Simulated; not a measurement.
A self-consistent single point of a (111) slab of Li2O (cut from a parent of space group no. 225; 12 atoms in the cell) with the unnamed code.

Method of the run: LDA (PW92), default PAW files made with PBE (plane waves; the unnamed code).

The change in words: vacuum of 17 angstrom (first run: 14 Å). Reference geometry:
```
CELL_PARAMETERS angstrom
      3.25050     0.00000     0.00000
      1.62525     2.81501     0.00000
      0.00000     0.00000    23.28900
ATOMIC_POSITIONS crystal
  Li 0.33333 0.33333 0.30057
  Li 0.00000 0.00000 0.35755
  Li 0.66667 0.66667 0.41453
  Li 0.33333 0.33333 0.47151
  Li 0.00000 0.00000 0.52849
  Li 0.66667 0.66667 0.58547
  Li 0.33333 0.33333 0.64245
  Li 0.00000 0.00000 0.69943
  O  0.66667 0.66667 0.32906
  O  0.00000 0.00000 0.44302
  O  0.33333 0.33333 0.55698
  O  0.66667 0.66667 0.67094
```

Reference input (self-consistent single point, DFT, LDA (PW92), plane waves, default PAW files made with PBE): basis.ecutwfc = 420 eV; kpoints.mp_grid.grid = 8 8 1; hamiltonian.xc = lda; hamiltonian.pseudopotentials = {kind: paw} (the program's default PAW files); scf.occupations.method = fermi_dirac; scf.occupations.width = 0.02 eV. This run's input differs from it in these lines:

Input for the unnamed code:
```diff
@@ -5,16 +5,16 @@
     - [1.625250, 2.815015, 0.000000]
-    - [0.000000, 0.000000, 23.289004]
+    - [0.000000, 0.000000, 26.289006]
   atoms:
-    - { symbol: Li, position: [0.333333, 0.333333, 0.300571] }
-    - { symbol: Li, position: [0.000000, 0.000000, 0.357551] }
-    - { symbol: Li, position: [0.666667, 0.666667, 0.414530] }
-    - { symbol: Li, position: [0.333333, 0.333333, 0.471510] }
-    - { symbol: Li, position: [1.000000, 0.000000, 0.528490] }
-    - { symbol: Li, position: [0.666667, 0.666667, 0.585470] }
-    - { symbol: Li, position: [0.333333, 0.333333, 0.642449] }
-    - { symbol: Li, position: [0.000000, 0.000000, 0.699429] }
-    - { symbol: O, position: [0.666667, 0.666667, 0.329061] }
-    - { symbol: O, position: [1.000000, 0.000000, 0.443020] }
-    - { symbol: O, position: [0.333333, 0.333333, 0.556980] }
-    - { symbol: O, position: [0.666667, 0.666667, 0.670939] }
+    - { symbol: Li, position: [0.333333, 0.333333, 0.323329] }
+    - { symbol: Li, position: [0.000000, 0.000000, 0.373807] }
+    - { symbol: Li, position: [0.666667, 0.666667, 0.424284] }
+    - { symbol: Li, position: [0.333333, 0.333333, 0.474761] }
+    - { symbol: Li, position: [0.000000, 0.000000, 0.525239] }
+    - { symbol: Li, position: [0.666667, 0.666667, 0.575716] }
+    - { symbol: Li, position: [0.333333, 0.333333, 0.626193] }
+    - { symbol: Li, position: [0.000000, 0.000000, 0.676671] }
+    - { symbol: O, position: [0.666667, 0.666667, 0.348568] }
+    - { symbol: O, position: [0.000000, 0.000000, 0.449522] }
+    - { symbol: O, position: [0.333333, 0.333333, 0.550478] }
+    - { symbol: O, position: [0.666667, 0.666667, 0.651432] }
 basis:
```

Output (repeated stretches shortened):

```
SCF iter   1: F=—  HF=-3846.768507 eV  |F-HF|=—  |Δ(HF+E_count)|=         —  Δρ=9.42e-3  dr2=1.84e-1  ethr=1.77e-3  ⟨swp⟩=7.2  Hψ=1804  notcnv=0  defer=10
all-band conjugate gradients solve this SCF's bands
preconditioner: auto → none
SCF iter   2: F=—  HF=-3846.707178 eV  |F-HF|=—  |Δ(HF+E_count)|=   6.13e-2  Δρ=6.56e-3  dr2=6.99e-2  ethr=3.83e-4  ⟨swp⟩=2.0  Hψ=676  notcnv=0  defer=44
   [... lines left out ...]
SCF iter   5: F=—  HF=-3846.681755 eV  |F-HF|=—  |Δ(HF+E_count)|=   4.47e-4  Δρ=1.03e-4  dr2=2.62e-5  ethr=2.46e-6  ⟨swp⟩=3.0  Hψ=613  notcnv=0  defer=44
SCF iter   6: F=—  HF=-3846.681705 eV  |F-HF|=—  |Δ(HF+E_count)|=   5.00e-5  Δρ=5.84e-5  dr2=7.34e-6  ethr=5.46e-8  ⟨swp⟩=2.0  Hψ=480  notcnv=0  defer=44
SCF iter   7: F=—  HF=-3846.681709 eV  |F-HF|=—  |Δ(HF+E_count)|=   3.77e-6  Δρ=1.70e-5  dr2=6.48e-7  ethr=1.53e-8  ⟨swp⟩=2.0  Hψ=468  notcnv=0  defer=44
SCF iter   8: F=-3846.681709 eV  HF=-3846.681709 eV  |F-HF|=2.04e-8  |Δ(HF+E_count)|=   1.05e-7  Δρ=4.08e-6  dr2=1.99e-8  ethr=2.08e-10  ⟨swp⟩=14.5  Hψ=1910  notcnv=0
SCF 1 converged in 8 iterations: F = -3846.681709 eV  dr2 = 1.99e-8
Free energy (F): -3846.681709 eV
Internal energy: -3846.681709 eV  (E = F + TS)
E sigma→0 (E₀):  -3846.681709 eV
Fermi energy:    0.144374 eV
--- Forces (eV/Å), atoms counted from 1 ---
  atom   1  Li     0.00000000     0.00000000     0.34642108
  atom   2  Li    -0.00000000    -0.00000000     0.01466064
  atom   3  Li     0.00000000     0.00000000     0.02002379
  atom   4  Li    -0.00000000    -0.00000000    -0.00241525
  atom   5  Li     0.00000000     0.00000000     0.00241525
  atom   6  Li    -0.00000000    -0.00000000    -0.02002379
  atom   7  Li     0.00000000     0.00000000    -0.01466064
  atom   8  Li    -0.00000000    -0.00000000    -0.34642108
  atom   9  O      0.00000000     0.00000000    -0.06363405
   [... lines left out ...]
  atom  12  O     -0.00000000    -0.00000000     0.06363405
--- Stress (GPa, compression-positive) ---
       -3.583097       0.000000       0.000000
        0.000000      -3.583097      -0.000000
        0.000000      -0.000000      -1.931479
  P = ⅓ Tr σ = -3.0326 GPa (-30.326 kbar)
  The stress holds the Pulay correction. Without it, at fixed plane waves, as pw.x and ABINIT print it: P = -3.3175 GPa
```

The run converged in 8 iterations. Against the reference run the free energy hardly moves (within 1 meV/atom), the largest force stays at 0.346 eV/Å and the gap on the mesh goes from 2.867 to 2.877 eV.

The starting cell has typed, rounded lattice constants, without a prior relaxation at this level. The slab is cut from that crystal, and its faces are unrelaxed. Its lattice was rescaled by up to half a per cent. Spin polarisation is off, though cut faces can carry moments; a gap of a slab can lie between surface states.
